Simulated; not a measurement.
# CsIF2 (built on the sites of a database entry of CsICl2): phonons and vibrational spectra

Task: relax CsIF2 (built on the sites of a database entry of CsICl2), then find its harmonic phonons.

Method: DFT PBEsol, scalar-relativistic, plane waves, PseudoDojo norm-conserving pseudopotentials.

The structure was built from a prototype and need not be the compound's stable phase.

### 1. Set-up

Symmetry: R-3m, No. 166, trigonal system. Conventional cell: a = 6.168 Å, b = 6.168 Å, c = 11.907 Å, α = 90.00°, β = 90.00°, γ = 120.00°. Nearest to Cs lie 8 F at 3.47 to 3.60 Å and 6 I at 4.08 Å. I has 2 F at 2.48 Å and 6 Cs at 4.08 Å nearest. Nearest to F lie 1 I at 2.48 Å and 4 Cs at 3.47 to 3.60 Å. Farther neighbours and most contacts between anions are not listed.

### 2. Rough relaxation

The start is far from rest, so a relaxation with loose tolerances brings it close first.

Contents of input.yaml:

```yaml
crystal:
  lattice:
    - [3.08392, 1.7805, 3.96885]
    - [-3.08392, 1.7805, 3.96885]
    - [0.0, -3.561, 3.96885]
  atoms:
    - { symbol: Cs, position: [0.0, 0.0, 0.0] }
    - { symbol: I, position: [0.5, 0.5, 0.5] }
    - { symbol: F, position: [0.2913, 0.2913, 0.2913] }
    - { symbol: F, position: [0.7087, 0.7087, 0.7087] }
kpoints:
  mp_grid: { grid: [6, 6, 6] }
hamiltonian:
  xc: pbesol
  pseudopotentials: { kind: nc, accuracy: standard }
scf:
  occupations: { method: gaussian, width: 0.1 }
output:
  forces: true
  stress: true
  eigenvalues: true
relax:
  adjacent_minimum: "off"
  f_tol: 0.05
  max_steps: 80
  cell: { stress_tol: 0.5 }
```

The run is started by

```sh
$ dft run input.yaml --threads 8 --pin off --max-ram 14336MiB --backend cpu --events-out ev --progress --plain --runs-dir out
```

Numbers of over 12 decimals in the logs are rounded to 6 here.

Log:

```text
The last accepted step is kept in <dir> (removed where the run ends without a failure and the disk answers)
Engine: dft, aarch64-unknown-linux-gnu
Pseudopotentials: kind: nc
Pseudopotential: Cs, nc, valence charge 9, recommended cutoff 680.284656 eV (normal), Cs.nc.paw (PseudoDojo's, or run here from an input of PseudoDojo's; its table is named by hamiltonian.pseudopotentials.accuracy)
[...]
cell:  # Å, volume = 105.3041 Å³
    - [2.998569, 1.731225, 3.380854]
    - [-2.998569, 1.731225, 3.380854]
    - [-2.5825113863397162e-17, -3.462450, 3.380854]
  atoms:
    - { symbol: Cs, position: [0, 0, 0] }
    - { symbol: I, position: [0.5, 0.5, 0.500000] }
    - { symbol: F, position: [0.294183, 0.294183, 0.294183] }
    - { symbol: F, position: [0.705817, 0.705817, 0.705817] }
[key lines of the parts left out:]
SCF converged after 3 iterations
Free energy (F): -2327.737349 eV
Fermi energy:    4.674706 eV
P = ⅓ Tr σ = -0.0508 GPa (-0.508 kbar)
```

The job ended after 28 s (8 threads of Arm Neoverse V2, shared host; peak memory 1.2 GiB; 3.6 min of CPU time).

The steps of the relaxation:

| step | energy less that of the first step (eV) | largest force component (eV/Å) | pressure (GPa) | volume (Å³) |
| --- | --- | --- | --- | --- |
| 1 | 0.0000 | 1.9812 | -5.67 | 130.76 |
| 2 | -1.0524 | 1.0152 | -3.41 | 123.91 |
| 3 | -0.9466 | 2.4822 | 3.51 | 113.36 |
| 4 | -1.2125 | 0.3465 | -1.93 | 117.65 |
| 5 | -1.2691 | 0.1866 | -0.49 | 110.89 |
| 6 | -1.2966 | 0.1845 | 0.60 | 102.09 |
| 7 | -1.3020 | 0.0434 | 0.15 | 103.26 |
| 8 | -1.3067 | 0.0554 | 0.02 | 104.01 |
| 9 | -1.3076 | 0.0299 | -0.05 | 105.30 |
| 10* | -1.3066 | 0.0290 | -0.05 | 105.30 |

Relaxation steps marked * repeat the geometry before them on a plane-wave basis chosen anew for their cell, so energy and pressure can jump there. Relaxation step 3 was tried and not accepted.

Forces are held to the 12 operations that the run works with; a distortion that breaks them can't arise in this run.

| cell as run | before | after | change |
| --- | --- | --- | --- |
| a (Å) | 5.332 | 4.839 | -9.2 % |
| b (Å) | 5.332 | 4.839 | -9.2 % |
| c (Å) | 5.332 | 4.839 | -9.2 % |
| α (°) | 70.67 | 76.58 | +8.4 % |
| β (°) | 70.67 | 76.58 | +8.4 % |
| γ (°) | 70.67 | 76.58 | +8.4 % |
| volume (Å³/atom) | 32.69 | 26.33 | -19.5 % |

The atoms that moved most (Å, as changes of fractional coordinates times the final cell):

| atom | dx | dy | dz | length |
| --- | --- | --- | --- | --- |
| F3 | 0.000 | 0.000 | 0.029 | 0.029 |
| F4 | 0.000 | 0.000 | -0.029 | 0.029 |

Final coordinates:

```cif
data_structure
_symmetry_space_group_name_H-M 'P 1'
_symmetry_Int_Tables_number 1
_cell_length_a 4.8393
_cell_length_b 4.8393
_cell_length_c 4.8393
_cell_angle_alpha 76.578
_cell_angle_beta 76.578
_cell_angle_gamma 76.578
_cell_volume 105.30
loop_
_atom_site_label
_atom_site_type_symbol
_atom_site_fract_x
_atom_site_fract_y
_atom_site_fract_z
_atom_site_occupancy
Cs1 Cs 0.00000 0.00000 0.00000 1
I2 I 0.50000 0.50000 0.50000 1
F3 F 0.29418 0.29418 0.29418 1
F4 F 0.70582 0.70582 0.70582 1
```

This step gave:

- pressure: -0.05081 GPa
- gap on the k-mesh: 2.482 eV
- volume per atom: 26.33 Å³
- direct gap on mesh: 2.700 eV

In this step the volume went from 32.69 to 26.33 Å³/atom.

### 3. Bringing the structure to rest

The cell and atoms are relaxed, since residual forces and stress would shift the frequencies.

input.yaml, the sections that differ from step 2:

```yaml
crystal:
  lattice:
    - [2.9985693006, 1.7312247929, 3.3808540071]
    - [-2.9985693006, 1.7312247929, 3.3808540071]
    - [0.0, -3.4624495858, 3.3808540071]
  atoms:
    - { symbol: Cs, position: [0.0, 0.0, 0.0] }
    - { symbol: I, position: [0.5, 0.5, 0.5] }
    - { symbol: F, position: [0.2941831647, 0.2941831647, 0.2941831647] }
    - { symbol: F, position: [0.7058168353, 0.7058168353, 0.7058168353] }
scf:
  occupations: { method: gaussian, width: 0.02 }
relax:
  adjacent_minimum: "off"
  f_tol: 0.005
  max_steps: 80
  cell: { stress_tol: 0.05 }
# kpoints, hamiltonian, output: as in step 2
```

Log:

```text
[...]
Crystal: 4 atoms, lattice volume = 105.304 Å³
Basis set: ecut = 1142.878222 eV, 9247 PW (Γ), exchange–correlation on 108×108×108 points (8 copies of the dense FFT grid, shifted against one another)
Bands: 19, of which v1, the nominal top of the filled ones, is band 15 counted from 1 (14 counted from 0)
Symmetry: 12 space group operations
[...]
k-points: 32 of 216
[...]
--- Relaxed structure (2 steps of the walk, 2 accepted, 1 SCFs on fresh bases) ---
[...]
cell:  # Å, volume = 105.3441 Å³
    - [2.999321, 1.731659, 3.380444]
    - [-2.999321, 1.731659, 3.380444]
    - [0, -3.463318, 3.380444]
  atoms:
    - { symbol: Cs, position: [0, 0, 0] }
    - { symbol: I, position: [0.500000, 0.500000, 0.500000] }
    - { symbol: F, position: [0.294352, 0.294352, 0.294352] }
    - { symbol: F, position: [0.705648, 0.705648, 0.705648] }
[key lines of the parts left out:]
SCF converged after 6 iterations
Free energy (F): -2327.737416 eV
Fermi energy:    4.678643 eV
P = ⅓ Tr σ = -0.0060 GPa (-0.060 kbar)
```

Run time: 7.5 s. Hardware: 8 threads; peak memory 1 GiB.

Little changed from the start: no atom moved by 0.005 Å and no cell edge by 0.1 %.

Numbers from this step:

* pressure: -0.005993 GPa
* gap on the k-mesh: 2.492 eV
* volume per atom: 26.34 Å³
* direct gap on mesh: 2.710 eV

In this step the volume went from 26.33 to 26.34 Å³/atom.

### 4. Tight relaxation

Phonons need a cell at rest on their own settings, so the relaxation is repeated with tight tolerances on forces and stress, using the mesh and the filling of the phonon run that follows.

input.yaml, the sections that differ from step 3:

```yaml
crystal:
  lattice:
    - [2.9993210519, 1.7316588167, 3.3804436988]
    - [-2.9993210519, 1.7316588167, 3.3804436988]
    - [0.0, -3.4633176334, 3.3804436988]
  atoms:
    - { symbol: Cs, position: [0.0, 0.0, 0.0] }
    - { symbol: I, position: [0.5, 0.5, 0.5] }
    - { symbol: F, position: [0.2943518492, 0.2943518492, 0.2943518492] }
    - { symbol: F, position: [0.7056481508, 0.7056481508, 0.7056481508] }
scf:
  occupations: { method: fixed }
relax:
  adjacent_minimum: "off"
  f_tol: 0.001
  max_steps: 60
  cell: { stress_tol: 0.01 }
# kpoints, hamiltonian, output: as in step 3
```

Log:

```text
[...]
Crystal: 4 atoms, lattice volume = 105.344 Å³
Basis set: ecut = 1142.878222 eV, 9247 PW (Γ), exchange–correlation on 108×108×108 points (8 copies of the dense FFT grid, shifted against one another)
Bands: 19, of which v1, the nominal top of the filled ones, is band 15 counted from 1 (14 counted from 0)
Symmetry: 12 space group operations
[...]
k-points: 32 of 216
[...]
--- Relaxed structure (2 steps of the walk, 2 accepted, 1 SCFs on fresh bases) ---
[...]
cell:  # Å, volume = 105.3533 Å³
    - [2.999583, 1.731810, 3.380147]
    - [-2.999583, 1.731810, 3.380147]
    - [0, -3.463620, 3.380147]
  atoms:
    - { symbol: Cs, position: [0, 0, 0] }
    - { symbol: I, position: [0.500000, 0.500000, 0.500000] }
    - { symbol: F, position: [0.294358, 0.294358, 0.294358] }
    - { symbol: F, position: [0.705642, 0.705642, 0.705642] }
[key lines of the parts left out:]
SCF converged after 7 iterations
Free energy (F): -2327.737417 eV
Fermi energy:    3.432147 eV
P = ⅓ Tr σ = -0.0002 GPa (-0.002 kbar)
```

The job ended after 7.6 s (8 threads; peak memory 1 GiB).

Little changed from the start: no atom moved by 0.005 Å and no cell edge by 0.1 %.

Numbers from this step:

| Property | Result |
| --- | --- |
| pressure | -2.33e-4 GPa |
| gap on the k-mesh | 2.494 eV |
| direct gap on mesh | 2.711 eV |

The largest force component left is 0.24 meV/Å and the pressure is 0.000 GPa, within the tolerances set. The cell now holds 26.34 Å³/atom.

### 5. Modes at Γ

The zone centre comes first: it holds the modes that light can see, as far as symmetry allows. The response to a homogeneous field gives the Born charges and the dielectric tensor, and its change with displacement the Raman tensors.

input.yaml, the sections that differ from step 4:

```yaml
crystal:
  lattice:
    - [2.999583279, 1.7318102136, 3.3801472059]
    - [-2.999583279, 1.7318102136, 3.3801472059]
    - [0.0, -3.4636204271, 3.3801472059]
  atoms:
    - { symbol: Cs, position: [0.0, 0.0, 0.0] }
    - { symbol: I, position: [0.5, 0.5, 0.5] }
    - { symbol: F, position: [0.2943576656, 0.2943576656, 0.2943576656] }
    - { symbol: F, position: [0.7056423344, 0.7056423344, 0.7056423344] }
output:
  eigenvalues: true
phonons:
  method: dfpt
  dielectric: true
  rigid_motions: translations
  raman: true
# kpoints, hamiltonian, scf: as in step 4
# relax: removed
```

Log:

```text
[...]
Crystal: 4 atoms, lattice volume = 105.353 Å³
Basis set: ecut = 1142.878222 eV, 9247 PW (Γ), exchange–correlation on 108×108×108 points (8 copies of the dense FFT grid, shifted against one another)
Bands: 19, of which v1, the nominal top of the filled ones, is band 15 counted from 1 (14 counted from 0)
Symmetry: 12 space group operations
k-points: 68 of 216 (irreducible under 2 space group operations, time reversal used)
[...]
SCF iter   1: F=—  HF=-2332.595524 eV  |F-HF|=—  |Δ(HF+E_count)|=         —  Δρ=1.21e-1  dr2=1.54e1  ethr=3.10e-3  ⟨swp⟩=5.6  Hψ=6589  notcnv=0  defer=81
[...]
SCF iter  11: F=-2327.737417 eV  HF=-2327.737417 eV  |F-HF|=1.82e-12  |Δ(HF+E_count)|=  4.11e-10  Δρ=1.78e-7  dr2=2.37e-11  ethr=1.00e-12  ⟨swp⟩=15.4  Hψ=11801  notcnv=0
SCF 1 converged in 11 iterations: F = -2327.737417 eV  dr2 = 2.37e-11
NSCF: frozen V_eff on 5 k-points
DFPT response loops at Γ: preconditioner auto → none (the input reference at scf.mixing.eps_inf says where Resta's filter doesn't serve); β = 0.50; Broyden in place of MSR1
── the response to a field inside a basis, on 8×8×8 k-points: an SCF that follows is theirs, and a resumed run solves both again ──
Bands: 16, of which v1, the nominal top of the filled ones, is band 15 counted from 1 (14 counted from 0)
k-points: 60 of 512
[...]
Eigensolver: Dense (60 Hₖ)
SCF iter   1: F=—  HF=-2327.728777 eV  |F-HF|=—  |Δ(HF+E_count)|=         —  Δρ=1.04e-4  dr2=1.28e-6  ethr=1.00e-1
[...]
SCF iter   5: F=-2327.728783 eV  HF=-2327.728783 eV  |F-HF|=5.28e-11  |Δ(HF+E_count)|=   1.81e-9  Δρ=1.59e-7  dr2=1.74e-11  ethr=2.87e-12
SCF 1 converged in 5 iterations: F = -2327.728783 eV  dr2 = 1.74e-11
[...]
SCF converged after 11 iterations
Free energy (F): -2327.737417 eV
[...]
Internal energy: -2327.737417 eV  (E = F + TS)
E sigma→0 (E₀):  -2327.737417 eV
Fermi energy:    3.432146 eV
[...]
--- Band table (eV; the first three rows and the last of 68) ---
  k-point 0: bands = [... 11 lower, 0.3453, 0.3453, 2.8392, 2.8392, 7.1949, 8.6073, 9.2397, 9.2397]
  k-point 1: bands = [... 11 lower, 0.3353, 0.4488, 2.7402, 2.8933, 6.9925, 9.1251, 9.4580, 9.5324]
  k-point 2: bands = [... 11 lower, 0.4168, 0.6628, 2.5540, 3.0078, 6.7118, 9.9343, 10.2262, 10.3097]
  k-point 67: bands = [... 11 lower, 0.6427, 0.8409, 3.2147, 3.2147, 5.9257, 11.6311, 11.9060, 11.9060]
--- Phonons (Γ-DFPT): 6 representative perturbations + reference, on 68 of 216 k-points (Σ response iterations 20) ---
  k mesh reduced under 2 symmetry operations, with k and −k counted as one. Each operation leaves every solved perturbation unchanged. A smaller set is not considered because the run solves the response to a homogeneous field
  ASR residual: 4.418e-4 → 0.000e0 eV/Å²; symmetrization residual: 6.293e-6 eV/Å²
  ASR residual per site (eV/Å²): 8.40e-5 5.79e-5 4.42e-4 4.42e-4
  Γ frequencies (cm⁻¹): 0.00 0.00 0.00 24.16 24.16 48.20 48.20 69.94 179.89 179.89 376.62 434.51
  ε∞ (high-frequency dielectric tensor):
        2.711939     0.000000     0.000000
        0.000000     2.711939     0.000000
        0.000000     0.000000     3.215591
  ε⁰ (static dielectric tensor: ions relaxed, cell fixed):
        9.287872     0.000000    -0.000000
        0.000000     9.287872    -0.000000
       -0.000000    -0.000000     8.792446
  ε⁰ − ε∞ (ionic part):
        6.575932     0.000000    -0.000000
        0.000000     6.575932    -0.000000
       -0.000000    -0.000000     5.576855
  softest optical mode at Γ: 24.16 cm⁻¹; the repairs (sum rule, projections) moved no ω² at Γ by more than (2.72 cm⁻¹)²
  Born effective charges Z* (e; rows j = field, columns β = displacement):
    site 0:
         1.32894    0.00000    0.00000
         0.00000    1.32894    0.00000
         0.00000    0.00000    1.56596
    site 1:
         0.03181   -0.00000   -0.00000
         0.00000    0.03181    0.00000
         0.00000    0.00000    3.15595
    site 2:
        -0.68038   -0.00000   -0.00000
         0.00000   -0.68038   -0.00000
         0.00000   -0.00000   -2.36096
    site 3:
        -0.68038   -0.00000   -0.00000
         0.00000   -0.68038   -0.00000
         0.00000   -0.00000   -2.36096
  Z* charge neutrality: 1.934e-5 e pre-enforcement
  k-mesh period / interband length: 29.0 Å / 1.15 Å = 25.19 at k = (0.1667, 0.1667, 0.1667), direct gap 3.633 eV — 14 or more, which is no proof of convergence
  Raman tensors (in the event stream and the table raman_tensors.tsv): an entry may err by 8.6e-3 Å², one of the second-order susceptibility by 5.4e-20 pm/V (basis, points and sum rule); their sum over the sites missed zero by 1.776e-15 Å² ahead of its enforcement
  optical modes at Γ without the LO–TO term, one row a degenerate level:
      ω (cm⁻¹)  modes    IR ((D/Å)²/amu)  static Raman (Å⁴/amu)  depolarisation
         24.16      2             0.0000                 5.8914           0.750
         48.20      2             1.4046                 0.0000               —
         69.94      1             0.8322                 0.0000               —
        179.89      2             1.4575                 0.0000               —
        376.62      1            14.9421                 0.0000               —
        434.51      1             0.0000               140.6293           0.355
  optical modes at Γ + LO–TO along q̂ = [1.0000, 0.0000, 0.0000]:
      ω (cm⁻¹)  modes    IR ((D/Å)²/amu)  static Raman (Å⁴/amu)  depolarisation
         24.16      2             0.0000                 5.8914           0.750
         48.20      1             0.7023                 0.0000               —
         69.94      1             0.8322                 0.0000               —
         81.55      1             0.4648                 0.0000               —
        179.89      1             0.7287                 0.0000               —
        196.77      1             0.9663                 0.0000               —
        376.62      1            14.9421                 0.0000               —
        434.51      1             0.0000               140.6293           0.355
  optical modes at Γ + LO–TO along q̂ = [0.0000, 1.0000, 0.0000]:
      ω (cm⁻¹)  modes    IR ((D/Å)²/amu)  static Raman (Å⁴/amu)  depolarisation
         24.16      2             0.0000                 5.8914           0.750
         48.20      1             0.7023                 0.0000               —
         69.94      1             0.8322                 0.0000               —
         81.55      1             0.4648                 0.0000               —
        179.89      1             0.7287                 0.0000               —
        196.77      1             0.9663                 0.0000               —
        376.62      1            14.9421                 0.0000               —
        434.51      1             0.0000               140.6293           0.355
  optical modes at Γ + LO–TO along q̂ = [0.0000, 0.0000, 1.0000]:
      ω (cm⁻¹)  modes    IR ((D/Å)²/amu)  static Raman (Å⁴/amu)  depolarisation
         24.16      2             0.0000                 5.8914           0.750
         48.20      2             1.4046                 0.0000               —
         89.27      1             0.2843                 0.0000               —
        179.89      2             1.4575                 0.0000               —
        434.51      1             0.0000               140.6293           0.355
        487.93      1            15.4899                 0.0000               —
```

Run time: 4.7 min. Hardware: 8 threads; peak memory 3.6 GiB.

The column dr2 measures how far the density is from self-consistency, as an energy; F and HF (Harris–Foulkes) agree once it is small.

Numbers from this step:

| Item | Value |
| --- | --- |
| sum-rule residual before enforcement | 4.42e-4 eV/Å² |
| miss of the charge sum rule | 1.93e-5 e |
| point group | -3m |
| highest optical mode at the zone centre (no LO-TO term) | 434.5 cm⁻¹ |
| lowest optical zone-centre mode | 24.16 cm⁻¹ |
| mean high-frequency dielectric constant | 2.880 |
| largest Born charge (third of the trace) | 1.408 e |
| mean static dielectric constant | 9.123 |
| top of the zone-centre spectrum with the field | 487.9 cm⁻¹ |

Without the LO-TO term. Patterns of degenerate modes are one choice out of their space. The modes at Γ (shares of kinetic energy by element, %):

| mode | frequency (cm⁻¹) | symmetry | Cs % | I % | F % |
| --- | --- | --- | --- | --- | --- |
| 1 | 0.0 | acoustic | 45 | 43 | 13 |
| 2 | 0.0 | acoustic | 45 | 43 | 13 |
| 3 | 0.0 | acoustic | 45 | 43 | 13 |
| 4 | 24.2 | Eg | 0 | 0 | 100 |
| 5 | 24.2 | Eg | 0 | 0 | 100 |
| 6 | 48.2 | Eu | 55 | 28 | 17 |
| 7 | 48.2 | Eu | 55 | 28 | 17 |
| 8 | 69.9 | A2u | 55 | 34 | 11 |
| 9 | 179.9 | Eu | 1 | 29 | 70 |
| 10 | 179.9 | Eu | 1 | 29 | 70 |
| 11 | 376.6 | A2u | 0 | 24 | 76 |
| 12 | 434.5 | A1g | 0 | 0 | 100 |

Displacements in mode 4 (24.2 cm⁻¹), the largest set to 1:
```
Cs1  0.00  0.00  0.00
I2   0.00  0.00  0.00
F3  -0.13 -1.00  0.00
F4   0.13  1.00  0.00
```

Displacements in mode 8 (69.9 cm⁻¹), the largest set to 1:
```
Cs1  0.00  0.00  1.00
I2   0.00  0.00 -0.80
F3   0.00  0.00 -0.83
F4   0.00  0.00 -0.83
```

Optical modes at the zone centre, without and with the macroscopic field of the longitudinal modes; each column is sorted by frequency, so a row need not hold one and the same mode. Modes with and without the field, by row:

| rank among optical modes | no field (cm⁻¹) | q along (1, 0, 0) (cm⁻¹) | q along (0, 0, 1) (cm⁻¹) |
| --- | --- | --- | --- |
| 1 | 24.2 | 24.2 | 24.2 |
| 2 | 24.2 | 24.2 | 24.2 |
| 3 | 48.2 | 48.2 | 48.2 |
| 4 | 48.2 | 69.9 | 48.2 |
| 5 | 69.9 | 81.5 | 89.3 |
| 6 | 179.9 | 179.9 | 179.9 |
| 7 | 179.9 | 196.8 | 179.9 |
| 8 | 376.6 | 376.6 | 434.5 |
| 9 | 434.5 | 434.5 | 487.9 |

Born charge (rows field, columns displacement) (e), principal values of the symmetric part by kind of site:

| atom | atoms with these values | low | middle | high | mean |
| --- | --- | --- | --- | --- | --- |
| Cs1 | 1 | 1.33 | 1.33 | 1.57 | 1.41 |
| I2 | 1 | 0.03 | 0.03 | 3.16 | 1.07 |
| F3 | 2 | -2.36 | -0.68 | -0.68 | -1.24 |

In full for I2:

```
0.03 0.00 0.00
0.00 0.03 0.00
0.00 0.00 3.16
```

High-frequency dielectric tensor:

```
2.71 0.00 0.00
0.00 2.71 0.00
0.00 0.00 3.22
```

Static dielectric tensor (ions relaxed, fixed cell):

```
9.29 0.00 0.00
0.00 9.29 0.00
0.00 0.00 8.79
```

Transverse modes. Infrared lines, with heights relative to the strongest:

| position (cm⁻¹) | label | relative intensity |
| --- | --- | --- |
| 24 | Eg | 0.0 |
| 48 | Eu | 9.4 |
| 70 | A2u | 5.6 |
| 180 | Eu | 10 |
| 377 | A2u | 100 |
| 434 | A1g | 0.0 |

Activity x (w_L - w)^4 (n + 1)/w, 532 nm, 300 K; modes without the macroscopic field alone. Lines of the Raman spectrum (strongest = 100):

| position (cm⁻¹) | label | relative intensity |
| --- | --- | --- |
| 24 | Eg | 100 |
| 48 | Eu | 0.0 |
| 70 | A2u | 0.0 |
| 180 | Eu | 0.0 |
| 377 | A2u | 0.0 |
| 434 | A1g | 15 |

Before it was imposed, the acoustic sum rule was missed by 4.4e-4 eV/Å² and the charge sum rule by 1.9e-5 e. Small misses are needed for a sound result but don't prove that mesh and cutoff are converged. The lowest optical mode is real, 24.2 cm⁻¹.

(Part 1 of 2 ends here.)

[Logs are printed without paths, hosts, clocks, repeated set-up lines and the standing remarks that a program may print on its own settings, such as how far it seeks lower states.]

[Hosts, paths, dates, database ids (printed as entryN), source tags and the programs' standing remarks are cut or masked in the printed files.]
